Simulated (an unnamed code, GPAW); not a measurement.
## Work function of Sc/V(100) at several levels

Wanted: work functions and dipole of Sc/V(100), with the cost of each level.

Calculated with GPAW 26.7.0 and the unnamed code; GPAW, PAW setups; slab in vacuum, in the first sound run; inputs show where later runs differ.

Report form: the programs' logs are mostly left out.

## Step 1: The starting structure

The cell holds 6 atoms: 5 V and 1 Sc. Cell: a = 3.020 Å, b = 3.020 Å, c = 26.675 Å, α = 90.0°, β = 90.0°, γ = 90.0°. Vacuum lies along c.

## Step 2: Relaxing the atoms

The atoms are relaxed first, since the surface dipole, and with it the work function, follows the positions of the outer layers. The lowest 3 atoms are held at bulk positions and keep their forces.

run.py reads:

```python
import json
import numpy as np
from ase import Atoms
from ase.constraints import FixAtoms
from ase.optimize import BFGS
from gpaw import GPAW, PW

slab = Atoms(
    ['V', 'V', 'V', 'V', 'V', 'Sc'],
    positions=[
        [0.00000, 0.00000, 9.00000],
        [1.51000, 1.51000, 10.51000],
        [0.00000, 0.00000, 12.02000],
        [1.51000, 1.51000, 13.53000],
        [0.00000, 0.00000, 15.04000],
        [1.51000, 1.51000, 17.67478]],
    cell=[[3.02, 0.0, 0.0], [0.0, 3.02, 0.0], [0.0, 0.0, 26.67478]],
    pbc=[True, True, False])

slab.calc = GPAW(mode=PW(400), xc='PBE', kpts={'size': (10, 10, 1), 'gamma': True},
                 occupations={'name': 'fermi-dirac', 'width': 0.1}, nbands='160%',
                 convergence={'density': 0.0001}, maxiter=200,
                 poissonsolver={'dipolelayer': 'xy'},
                 symmetry={'tolerance': 1e-3, 'extra_ids': [1, 1, 1, 0, 0, 0]}, txt='slab.txt')
result = {}
slab.set_constraint(FixAtoms([0, 1, 2]))
path = []
opt = BFGS(slab, maxstep=0.2)
opt.attach(lambda: path.append((slab.get_potential_energy(), slab.positions.tolist(), slab.get_forces().tolist())))
result['relaxed'] = bool(opt.run(fmax=0.05, steps=30))
result['path'] = path
energy = slab.get_potential_energy()
fermi = slab.calc.get_fermi_level()
v = slab.calc.get_electrostatic_potential().mean((0, 1)) - fermi
n = slab.calc.get_pseudo_density().mean((0, 1))
L = slab.cell[2, 2]
z = np.arange(len(v)) * L / len(v)
low, high = slab.positions[:, 2].min(), slab.positions[:, 2].max()
below, above = np.interp([low - 6.8, high + 6.8], z, v)
slopes = [np.interp(x, z, np.gradient(v, z)) for x in (low - 6.8, high + 6.8)]
eps = np.array([[slab.calc.get_eigenvalues(k, s) for k in range(len(slab.calc.get_ibz_k_points()))]
                for s in range(slab.calc.get_number_of_spins())]) - fermi
top, bottom = eps[eps < 0].max(), eps[eps > 0].min()
dipole = slab.get_dipole_moment()[2]
print(f'energy {energy:.4f} eV, Fermi level {fermi:.4f} eV, dipole {dipole:.5f} e A')
print(f'potential 6.8 A off the faces, from the Fermi level: lower {below:.4f} eV, upper {above:.4f} eV')
print(f'slope of the potential there: lower {slopes[0]:.5f}, upper {slopes[1]:.5f} eV/A')
print(f'nearest levels on the mesh: {top:.4f} and {bottom:.4f} eV')
print('magnetic moment', round(slab.get_magnetic_moment(), 3))
result.update(energy=energy, fermi=fermi, dipole=dipole, below=below, above=above, slopes=slopes, edges=[top, bottom],
              z=z.tolist(), v=v.tolist(), n=n.tolist(), positions=slab.positions.tolist(),
              forces=slab.get_forces(apply_constraint=False).tolist(), moments=slab.get_magnetic_moments().tolist())
json.dump(result, open('result.json', 'w'))
```

On the command line:

```
> OMP_NUM_THREADS=1 OPENBLAS_NUM_THREADS=1 python run.py
```

The job ended after 56 min (1 thread of Arm Neoverse V1, shared host; peak memory 0.29 GiB).

This run has no spin polarisation, although V can carry a moment.

Relaxation path:

```
step  energy less that of the first step (eV)  largest force (eV/Å)
   1                                   0.0000                1.0195
   2                                  -0.0195                1.0309
   3                                  -0.2745                1.0955
   4                                  -0.4923                0.9169
   5                                  -0.5819                0.7335
   6                                  -0.5890                0.6469
   7                                  -0.6005                0.5811
   8                                  -0.6701                0.5329
   9                                  -0.6971                0.3514
  10                                  -0.7253                0.6693
  11                                  -0.7317                0.5885
  12                                  -0.7722                0.1031
  13                                  -0.7750                0.0383
```

The atoms that moved most (Å):

```
atom     dx     dy      dz  length
 Sc6  0.000  0.000  -0.911   0.911
  V5  0.000  0.000  -0.116   0.116
  V4  0.000  0.000   0.016   0.016
```

The relaxed structure:

```xyz
6
Lattice="3.0200 0.0000 0.0000 0.0000 3.0200 0.0000 0.0000 0.0000 26.6748" Properties=species:S:1:pos:R:3
V     0.0000    0.0000    9.0000
V     1.5100    1.5100   10.5100
V     0.0000    0.0000   12.0200
V     1.5100    1.5100   13.5458
V     0.0000    0.0000   14.9241
Sc    1.5100    1.5100   16.7640
```

This step gave:

```yaml
dipole_along_the_normal: 0.02848 e·Å
levels_nearest_the_fermi_level_on_the_mesh: -0.008322, 0.005264 eV from the Fermi level
upper_work_function: 3.269 eV
lower_work_function: 3.843 eV
```

The electrostatic potential energy of an electron (without an applied field's), less the Fermi level, planar mean oscillates, so the rows of the table below give means over windows of 1.49 Å about each position, cut where the curve ends. Its maxima inside the range that stand out by 2 % of the span (Å: eV): 9.8: -5.59, 11.3: -5.60, 12.8: -5.37, 14.2: -7.35, 15.8: -3.09. Its minima: 9.0: -13.5, 10.6: -13.3, 12.1: -13.4, 13.6: -13.5, 14.9: -13.4, 16.8: -15.1.

Electrostatic potential energy of an electron (without an applied field's), less the Fermi level, planar mean against z; means over each step:

z (Å), electrostatic potential energy of an electron (without an applied field's), less the Fermi level, planar mean (eV) and a bar from the least value:
```
     0.74        3.8 ##############################
     2.23        3.8 ##############################
     3.72        3.8 ##############################
     5.21        3.8 ##############################
     6.70        3.5 #############################
     8.19       -3.3 ###############
     9.68       -9.3 ###
    11.17       -9.3 ###
    12.66       -9.1 ###
    14.15      -10.6 
    15.64       -7.0 #######
    17.13       -8.8 ####
    18.62        2.0 ##########################
    20.11        3.2 #############################
    21.60        3.3 #############################
    23.09        3.3 #############################
    24.58        3.3 #############################
    26.07        3.3 #############################
```

The pseudo valence density, planar mean oscillates, so the rows of the table below give means over windows of 1.49 Å about each position, cut where the curve ends. Its maxima inside the range that stand out by 2 % of the span (Å: e/Å³): 9.0: 1.66, 10.5: 1.67, 12.0: 1.65, 13.4: 1.62, 14.9: 1.70, 16.9: 1.21. Its minima: 9.8: 0.409, 11.3: 0.395, 12.8: 0.381, 14.3: 0.490, 15.8: 0.257.

Pseudo valence density, planar mean against z; means over each step:

```
z (Å)  pseudo valence density, planar mean (e/Å³)
 3.72                                      1.9e-5
 5.21                                      4.2e-4
 6.70                                     0.00896
 8.19                                       0.411
 9.68                                       0.933
11.17                                       0.935
12.66                                       0.923
14.15                                        1.06
15.64                                       0.664
17.13                                       0.630
18.62                                      0.0227
20.11                                     0.00167
21.60                                      1.0e-4
```

The relaxation lowered the energy of the cell by 0.775 eV (energies extrapolated to zero smearing; the optimiser's log prints free energies). The largest force left on a free atom is 0.038 eV/Å.

## Step 3: Plane waves, PBE

The work function is the vacuum plateau of the electrostatic potential less the Fermi level; a dipole layer lets the two faces have plateaus of their own.

Changes to run.py since step 2:

```diff
@@ -3,4 +3,2 @@
 from ase import Atoms
-from ase.constraints import FixAtoms
-from ase.optimize import BFGS
 from gpaw import GPAW, PW
@@ -13,5 +11,5 @@
         [0.00000, 0.00000, 12.02000],
-        [1.51000, 1.51000, 13.53000],
-        [0.00000, 0.00000, 15.04000],
-        [1.51000, 1.51000, 17.67478]],
+        [1.51000, 1.51000, 13.54581],
+        [-0.00000, 0.00000, 14.92411],
+        [1.51000, 1.51000, 16.76402]],
     cell=[[3.02, 0.0, 0.0], [0.0, 3.02, 0.0], [0.0, 0.0, 26.67478]],
@@ -21,12 +19,6 @@
                  occupations={'name': 'fermi-dirac', 'width': 0.1}, nbands='160%',
-                 convergence={'density': 0.0001}, maxiter=200,
+                 convergence={'density': 1e-05}, maxiter=200,
                  poissonsolver={'dipolelayer': 'xy'},
-                 symmetry={'tolerance': 1e-3, 'extra_ids': [1, 1, 1, 0, 0, 0]}, txt='slab.txt')
+                 symmetry={'tolerance': 1e-3}, txt='slab.txt')
 result = {}
-slab.set_constraint(FixAtoms([0, 1, 2]))
-path = []
-opt = BFGS(slab, maxstep=0.2)
-opt.attach(lambda: path.append((slab.get_potential_energy(), slab.positions.tolist(), slab.get_forces().tolist())))
-result['relaxed'] = bool(opt.run(fmax=0.05, steps=30))
-result['path'] = path
 energy = slab.get_potential_energy()
```

Elapsed: 4.7 min, on 1 thread; peak memory 0.29 GiB.

Numbers from this step:

| Item | Value |
| --- | --- |
| dipole along the normal | 0.02898 e·Å |
| levels nearest the Fermi level on the mesh | -0.008265, 0.005174 eV from the Fermi level |
| upper work function | 3.266 eV |
| lower work function | 3.841 eV |

The electrostatic potential energy of an electron (without an applied field's), less the Fermi level, planar mean oscillates, so the rows of the table below give means over windows of 1.49 Å about each position, cut where the curve ends. Its maxima inside the range that stand out by 2 % of the span (Å: eV): 9.8: -5.59, 11.3: -5.60, 12.8: -5.37, 14.2: -7.35, 15.8: -3.09. Its minima: 9.0: -13.5, 10.6: -13.3, 12.1: -13.4, 13.6: -13.5, 14.9: -13.4, 16.8: -15.1.

Electrostatic potential energy of an electron (without an applied field's), less the Fermi level, planar mean against z; means over each step:

z (Å), electrostatic potential energy of an electron (without an applied field's), less the Fermi level, planar mean (eV) and a bar from the least value:
```
     0.74        3.8 ##############################
     2.23        3.8 ##############################
     3.72        3.8 ##############################
     5.21        3.8 ##############################
     6.70        3.5 #############################
     8.19       -3.3 ###############
     9.68       -9.3 ###
    11.17       -9.3 ###
    12.66       -9.1 ###
    14.15      -10.6 
    15.64       -7.0 #######
    17.13       -8.8 ####
    18.62        2.0 ##########################
    20.11        3.2 #############################
    21.60        3.3 #############################
    23.09        3.3 #############################
    24.58        3.3 #############################
    26.07        3.3 #############################
```

The pseudo valence density, planar mean oscillates, so the rows of the table below give means over windows of 1.49 Å about each position, cut where the curve ends. Its maxima inside the range that stand out by 2 % of the span (Å: e/Å³): 9.0: 1.66, 10.5: 1.67, 12.0: 1.65, 13.4: 1.62, 14.9: 1.70, 16.9: 1.21. Its minima: 9.8: 0.409, 11.3: 0.395, 12.8: 0.381, 14.3: 0.490, 15.8: 0.257.

The pseudo valence density, planar mean by z; means over each step:

z (Å), pseudo valence density, planar mean (e/Å³) and a bar:
```
     3.72       0.00 
     5.21       0.00 
     6.70       0.01 
     8.19       0.41 ############
     9.68       0.93 ##########################
    11.17       0.94 ##########################
    12.66       0.92 ##########################
    14.15       1.06 ##############################
    15.64       0.66 ###################
    17.13       0.63 ##################
    18.62       0.02 #
    20.11       0.00 
    21.60       0.00
```

Force by atom:

```
atom  x (eV/Å)  y (eV/Å)  z (eV/Å)  size
  V1      0.00      0.00      1.14  1.14
  V2      0.00      0.00     -0.91  0.91
  V3      0.00      0.00     -0.22  0.22
  V4      0.00      0.00      0.00  0.00
  V5      0.00      0.00      0.03  0.03
 Sc6      0.00      0.00     -0.03  0.03
```

The potential is flat to 1.5e-4 eV/Å where it is read, so the vacuum is wide enough.

## Step 4: Self-consistent run: xc = "RPBE"

The same geometry under RPBE, to see how far the functional moves the levels against the vacuum.

Changes to run.py since step 3:

```diff
@@ -17,3 +17,3 @@
 
-slab.calc = GPAW(mode=PW(400), xc='PBE', kpts={'size': (10, 10, 1), 'gamma': True},
+slab.calc = GPAW(mode=PW(400), xc='RPBE', kpts={'size': (10, 10, 1), 'gamma': True},
                  occupations={'name': 'fermi-dirac', 'width': 0.1}, nbands='160%',
```

Run time: 5.1 min. Hardware: 1 thread; peak memory 0.29 GiB.

Numbers from this step:

- dipole along the normal: 0.02804 e·Å
- levels nearest the Fermi level on the mesh: -9.81e-4, 2.85e-4 eV from the Fermi level
- upper work function: 3.140 eV
- lower work function: 3.697 eV

The electrostatic potential energy of an electron (without an applied field's), less the Fermi level, planar mean oscillates, so the rows of the table below give means over windows of 1.49 Å about each position, cut where the curve ends. Its maxima inside the range that stand out by 2 % of the span (Å: eV): 9.8: -5.71, 11.3: -5.72, 12.8: -5.49, 14.2: -7.48, 15.8: -3.21. Its minima: 9.0: -13.6, 10.6: -13.4, 12.1: -13.5, 13.6: -13.6, 14.9: -13.5, 16.8: -15.2.

The electrostatic potential energy of an electron (without an applied field's), less the Fermi level, planar mean by z; means over each step:

z (Å), electrostatic potential energy of an electron (without an applied field's), less the Fermi level, planar mean (eV) and a bar from the least value:
```
     0.74        3.7 ##############################
     2.23        3.7 ##############################
     3.72        3.7 ##############################
     5.21        3.7 ##############################
     6.70        3.3 #############################
     8.19       -3.4 ###############
     9.68       -9.4 ###
    11.17       -9.4 ###
    12.66       -9.2 ###
    14.15      -10.7 
    15.64       -7.1 #######
    17.13       -8.9 ####
    18.62        1.8 ##########################
    20.11        3.1 #############################
    21.60        3.1 #############################
    23.09        3.1 #############################
    24.58        3.1 #############################
    26.07        3.2 #############################
```

The pseudo valence density, planar mean oscillates, so the rows of the table below give means over windows of 1.49 Å about each position, cut where the curve ends. Its maxima inside the range that stand out by 2 % of the span (Å: e/Å³): 9.0: 1.66, 10.5: 1.67, 12.0: 1.66, 13.4: 1.62, 14.9: 1.70, 16.9: 1.21. Its minima: 9.8: 0.408, 11.3: 0.394, 12.8: 0.380, 14.3: 0.488, 15.8: 0.256.

Pseudo valence density, planar mean against z; means over each step:

```
z (Å)  pseudo valence density, planar mean (e/Å³)
 3.72                                      2.1e-5
 5.21                                      4.4e-4
 6.70                                     0.00887
 8.19                                       0.411
 9.68                                       0.932
11.17                                       0.935
12.66                                       0.923
14.15                                        1.06
15.64                                       0.664
17.13                                       0.631
18.62                                      0.0227
20.11                                     0.00164
21.60                                      1.1e-4
```

Force by atom:

```
atom  x (eV/Å)  y (eV/Å)  z (eV/Å)   size
  V1     0.000     0.000     0.886  0.886
  V2     0.000     0.000    -0.923  0.923
  V3     0.000     0.000    -0.222  0.222
  V4     0.000     0.000    -0.021  0.021
  V5     0.000     0.000     0.108  0.108
 Sc6     0.000     0.000     0.170  0.170
```

The upper face's work function is 3.140 eV, against 3.266 eV in the first plane-wave PBE run at this geometry.

## Step 5: Self-consistent run: xc = "vdW-DF2"

The same geometry under vdW-DF2, to see how far the functional moves the levels against the vacuum (the van der Waals functionals take revPBE setups).

Changes to run.py since step 4:

```diff
@@ -17,3 +17,3 @@
 
-slab.calc = GPAW(mode=PW(400), xc='RPBE', kpts={'size': (10, 10, 1), 'gamma': True},
+slab.calc = GPAW(mode=PW(400), xc='vdW-DF2', kpts={'size': (10, 10, 1), 'gamma': True},
                  occupations={'name': 'fermi-dirac', 'width': 0.1}, nbands='160%',
```

The job ended after 5.5 min (1 thread; peak memory 0.42 GiB).

This step gave:

| Property | Result |
| --- | --- |
| dipole along the normal | 0.03056 e·Å |
| levels nearest the Fermi level on the mesh | -0.004505, 0.01694 eV from the Fermi level |
| upper work function | 3.603 eV |
| lower work function | 4.210 eV |

The upper face's work function is 3.603 eV, against 3.266 eV in the first plane-wave PBE run at this geometry.

## Step 6: Self-consistent run: xc = "revPBE"

The same geometry under revPBE, to see how far the functional moves the levels against the vacuum.

Changes to run.py since step 5:

```diff
@@ -17,3 +17,3 @@
 
-slab.calc = GPAW(mode=PW(400), xc='vdW-DF2', kpts={'size': (10, 10, 1), 'gamma': True},
+slab.calc = GPAW(mode=PW(400), xc='revPBE', kpts={'size': (10, 10, 1), 'gamma': True},
                  occupations={'name': 'fermi-dirac', 'width': 0.1}, nbands='160%',
```

Wall time 4.8 min (1 thread); peak memory 0.29 GiB.

Numbers from this step:

```yaml
dipole_along_the_normal: 0.02847 e·Å
levels_nearest_the_fermi_level_on_the_mesh: -0.001877, 8.26e-4 eV from the Fermi level
upper_work_function: 3.148 eV
lower_work_function: 3.713 eV
```

The electrostatic potential energy of an electron (without an applied field's), less the Fermi level, planar mean oscillates, so the rows of the table below give means over windows of 1.49 Å about each position, cut where the curve ends. Its maxima inside the range that stand out by 2 % of the span (Å: eV): 9.8: -5.68, 11.3: -5.69, 12.8: -5.46, 14.2: -7.44, 15.8: -3.18. Its minima: 9.0: -13.6, 10.6: -13.4, 12.1: -13.5, 13.6: -13.6, 14.9: -13.5, 16.8: -15.2.

Table of electrostatic potential energy of an electron (without an applied field's), less the Fermi level, planar mean by z; means over each step:

```
z (Å)  electrostatic potential energy of an electron (without an applied field's), less the Fermi level, planar mean (eV)
 0.74                                                                                                                3.68
 2.23                                                                                                                3.71
 3.72                                                                                                                3.71
 5.21                                                                                                                3.70
 6.70                                                                                                                3.33
 8.19                                                                                                               -3.39
 9.68                                                                                                               -9.41
11.17                                                                                                               -9.35
12.66                                                                                                               -9.21
14.15                                                                                                               -10.7
15.64                                                                                                               -7.07
17.13                                                                                                               -8.90
18.62                                                                                                                1.86
20.11                                                                                                                3.07
21.60                                                                                                                3.14
23.09                                                                                                                3.15
24.58                                                                                                                3.15
26.07                                                                                                                3.17
```

The upper face's work function is 3.148 eV, against 3.266 eV in the first plane-wave PBE run at this geometry.

(Continued in part 2 of 2.)

[Logs are printed without paths, hosts, clocks, repeated set-up lines and the standing remarks that a program may print on its own settings, such as how far it seeks lower states.]

[Hosts, paths, dates, database ids (printed as entryN), source tags and the programs' standing remarks are cut or masked in the printed files.]
